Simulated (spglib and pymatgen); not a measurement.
**CuAs4S3Cl: one structure**

Space group Pbcm (No. 57); a = 11.192 Å, b = 11.255 Å, c = 7.514 Å, α = 90.00°, β = 90.00°, γ = 90.00°

```
atom  site  symmetry       x       y       z
----  ----  --------  ------  ------  ------
Cu      4c       2..  0.3077  0.2500  0.0000
As      4d       ..m  0.7485  0.2877  0.2500
As      8e         1  0.6381  0.4471  0.0832
As      4d       ..m  0.0762  0.0599  0.2500
S       8e         1  0.2097  0.0746  0.0179
S       4d       ..m  0.0629  0.8598  0.2500
Cl      4d       ..m  0.4394  0.2708  0.2500
```

Q: Which reflections appear in the electron diffraction pattern down [101]?

A: one of each Friedel pair, out to 0.42 1/Å (kinematic intensities, thin crystal, no double diffraction; above 0.5 % of the strongest):

```tsv
hkl	g (1/Å)	d (Å)	I (%)
020	0.178	5.627	13
1 1 -1	0.183	5.456	69
1 -1 -1	0.183	5.456	69
1 2 -1	0.239	4.179	6.3
1 -2 -1	0.239	4.179	6.3
2 0 -2	0.321	3.119	100
2 1 -2	0.333	3.006	6.8
2 -1 -2	0.333	3.006	6.8
040	0.355	2.814	27
2 2 -2	0.367	2.728	11
2 -2 -2	0.367	2.728	11
1 4 -1	0.390	2.565	23
1 -4 -1	0.390	2.565	23
2 3 -2	0.417	2.399	12
2 -3 -2	0.417	2.399	12
```

The structure is the DFT-relaxed one (GGA, GGA+U or r2SCAN) of Materials Project entry mp-558199. Analysis: spglib and pymatgen, 0.01 Å.
